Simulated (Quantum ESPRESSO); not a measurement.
Worked example: self-consistent single point of InAs (P1, 2 atoms in the cell) in Quantum ESPRESSO

Computed with PBE, GBRV 1.5 ultrasoft (PBE) pseudopotentials (plane waves; Quantum ESPRESSO).

This input was run:

```fortran
&CONTROL
 calculation = 'scf'
 outdir = './tmp'
 pseudo_dir = './'
 verbosity = 'high'
 tprnfor = .true.
 tstress = .true.
/
&SYSTEM
 ibrav = 0
 nat = 2
 ntyp = 2
 ecutwfc = 40
 ecutrho = 200
 occupations = 'smearing'
 smearing = 'gauss'
 degauss = 0.0073499
/
&ELECTRONS
 conv_thr = 1.0e-11
/
ATOMIC_SPECIES
In   114.8180  in_pbe_v1.4.uspp.F.UPF
As    74.9216  as_pbe_v1.uspp.F.UPF
CELL_PARAMETERS {angstrom}
   0.0000000000     3.0535600000     3.0535600000
   3.0535600000     0.0000000000     3.0535600000
   3.0535600000     3.0535600000     0.0000000000
ATOMIC_POSITIONS {crystal}
In    0.7518790000    0.7555030000    0.7479990000
As   -0.0018790000   -0.0055030000    0.0020010000
K_POINTS {automatic}
6 6 6  0 0 0
```

Output, abridged:

```
     G-vector sticks info
     --------------------
     sticks:   dense  smooth     PW     G-vecs:    dense   smooth      PW
     Sum         925     745    223                18197    13323    2229

     bravais-lattice index     =            0
     lattice parameter (alat)  =       8.1606  a.u.
     unit-cell volume          =     384.2784 (a.u.)^3
     number of atoms/cell      =            2
     number of atomic types    =            2
     number of electrons       =        18.00
     number of Kohn-Sham states=           13
     kinetic-energy cutoff     =      40.0000  Ry
     charge density cutoff     =     200.0000  Ry
     scf convergence threshold =      1.0E-11
     mixing beta               =       0.7000
     number of iterations used =            8  plain     mixing
     Exchange-correlation= SLA  PW   PBE  PBE
                           (   1   4   3   4   0   0   0)

     crystal axes: (cart. coord. in units of alat)
               a(1) = (   0.000000   0.707107   0.707107 )
               a(2) = (   0.707107   0.000000   0.707107 )
               a(3) = (   0.707107   0.707107   0.000000 )

     reciprocal axes: (cart. coord. in units 2 pi/alat)
               b(1) = ( -0.707107  0.707107  0.707107 )
               b(2) = (  0.707107 -0.707107  0.707107 )
               b(3) = (  0.707107  0.707107 -0.707107 )

     ./in_pbe_v1.4.uspp.F.UPF
     Pseudo is Ultrasoft + core correction, Zval = 13.0
     Using radial grid of  889 points,  6 beta functions with:
     Q(r) pseudized with  6 coefficients,  rinner =    1.400   1.400   1.400
                                                       1.400   1.400

     ./as_pbe_v1.uspp.F.UPF
     Pseudo is Ultrasoft + core correction, Zval =  5.0
     Using radial grid of  875 points,  6 beta functions with:
     Q(r) pseudized with  8 coefficients,  rinner =    1.300   1.300   1.300
                                                       1.300   1.300

     atomic species   valence    mass     pseudopotential
     In               13.00   114.81800     In( 1.00)
     As                5.00    74.92160     As( 1.00)

     No symmetry found

   Cartesian axes

     site n.     atom                  positions (alat units)
         1        In     tau(   1) = (   1.0631365   1.0605739   1.0658800  )
         2        As     tau(   2) = (  -0.0024763   0.0000863  -0.0052199  )

   Crystallographic axes

     site n.     atom                  positions (cryst. coord.)
         1        In     tau(   1) = (  0.7518790  0.7555030  0.7479990  )
         2        As     tau(   2) = ( -0.0018790 -0.0055030  0.0020010  )

     number of k points=   112  Gaussian smearing, width (Ry)=  0.0073
                       cart. coord. in units 2pi/alat
        k(    1) = (   0.0000000   0.0000000   0.0000000), wk =   0.0092593
        k(    2) = (   0.1178511   0.1178511  -0.1178511), wk =   0.0185185
        k(    3) = (   0.2357023   0.2357023  -0.2357023), wk =   0.0185185
   [... 109 lines left out ...]

     Dense  grid:    18197 G-vectors     FFT dimensions: (  40,  40,  40)

     Smooth grid:    13323 G-vectors     FFT dimensions: (  36,  36,  36)

     Initial potential from superposition of free atoms

     starting charge      16.4998, renormalised to      18.0000

     Self-consistent Calculation

     iteration #  1     ecut=    40.00 Ry     beta= 0.70
     Davidson diagonalization with overlap

---- Real-time Memory Report at c_bands before calling an iterative solver
           102 MiB given to the printing process from OS
            55 MiB allocation reported by mallinfo(arena+hblkhd)
------------------
     ethr =  1.00E-02,  avg # of iterations =  4.1

     total energy              =    -172.51602203 Ry
     estimated scf accuracy    <       2.50442901 Ry

     iteration #  2     ecut=    40.00 Ry     beta= 0.70
     Davidson diagonalization with overlap

---- Real-time Memory Report at c_bands before calling an iterative solver
           147 MiB given to the printing process from OS
            65 MiB allocation reported by mallinfo(arena+hblkhd)
------------------
     ethr =  1.00E-02,  avg # of iterations =  2.0

     total energy              =    -173.49603119 Ry
     estimated scf accuracy    <       1.42941322 Ry

     iteration #  3     ecut=    40.00 Ry     beta= 0.70
     Davidson diagonalization with overlap

---- Real-time Memory Report at c_bands before calling an iterative solver
           147 MiB given to the printing process from OS
            65 MiB allocation reported by mallinfo(arena+hblkhd)
------------------
     ethr =  7.94E-03,  avg # of iterations =  2.0

     total energy              =    -173.77844076 Ry
     estimated scf accuracy    <       0.01556558 Ry

   [... 6 blocks of this kind left out ...]

     iteration # 10     ecut=    40.00 Ry     beta= 0.70
     Davidson diagonalization with overlap

---- Real-time Memory Report at c_bands before calling an iterative solver
           150 MiB given to the printing process from OS
            68 MiB allocation reported by mallinfo(arena+hblkhd)
------------------
     ethr =  7.67E-13,  avg # of iterations =  4.3

     total energy              =    -173.78096918 Ry
     estimated scf accuracy    <          3.3E-11 Ry

     iteration # 11     ecut=    40.00 Ry     beta= 0.70
     Davidson diagonalization with overlap

---- Real-time Memory Report at c_bands before calling an iterative solver
           150 MiB given to the printing process from OS
            68 MiB allocation reported by mallinfo(arena+hblkhd)
------------------
     ethr =  1.81E-13,  avg # of iterations =  2.4

     End of self-consistent calculation

          k = 0.0000 0.0000 0.0000 (  1639 PWs)   bands (ev):

    -8.0651  -8.0562  -8.0473  -7.9427  -7.9427  -5.3947   5.9278   6.1935
     6.2947   6.3843  10.1084  10.1714  10.2511

     occupation numbers
     1.0000   1.0000   1.0000   1.0000   1.0000   1.0000   1.0000   0.9818
     0.7461   0.2725   0.0000   0.0000   0.0000

          k = 0.1179 0.1179-0.1179 (  1642 PWs)   bands (ev):

    -8.0896  -8.0511  -8.0391  -7.9426  -7.9423  -5.1263   3.7569   5.9229
     6.0793   7.4503  10.4981  10.5532  10.7095

     occupation numbers
     1.0000   1.0000   1.0000   1.0000   1.0000   1.0000   1.0000   1.0000
     0.9999   0.0000   0.0000   0.0000   0.0000

   [... 110 blocks of this kind left out ...]

     the Fermi energy is     6.3415 ev

!    total energy              =    -173.78096918 Ry
     estimated scf accuracy    <          2.7E-13 Ry
     smearing contrib. (-TS)   =      -0.00003363 Ry
     internal energy E=F+TS    =    -173.78093555 Ry

     The total energy is F=E-TS. E is the sum of the following terms:
     one-electron contribution =     -60.29601378 Ry
     hartree contribution      =      41.99468975 Ry
     xc contribution           =     -69.38127366 Ry
     ewald contribution        =     -86.09833785 Ry

     convergence has been achieved in  11 iterations

     Forces acting on atoms (cartesian axes, Ry/au):

     atom    1 type  1   force =    -0.00599823   -0.00064427   -0.01264257
     atom    2 type  2   force =     0.00599823    0.00064427    0.01264257

     Total force =     0.019811     Total SCF correction =     0.000000

          total   stress  (Ry/bohr**3)                   (kbar)     P=       17.72
   0.00012105   0.00006871   0.00000231           17.81       10.11        0.34
   0.00006871   0.00012180   0.00003257           10.11       17.92        4.79
   0.00000231   0.00003257   0.00011847            0.34        4.79       17.43

   JOB DONE.
```

The run converged in 11 iterations.

The starting cell comes from a database of computed structures (which also holds hypothetical and non-ambient phases and stackings), without a prior relaxation at this level. Its atoms were displaced at random from the sites of space group no. 216. The run gives no clean gap (levels at the Fermi energy touch, overlap or are partly filled at this smearing), which alone does not show that the compound is a metal.

Cost on one core of a shared machine: roughly 90 s.
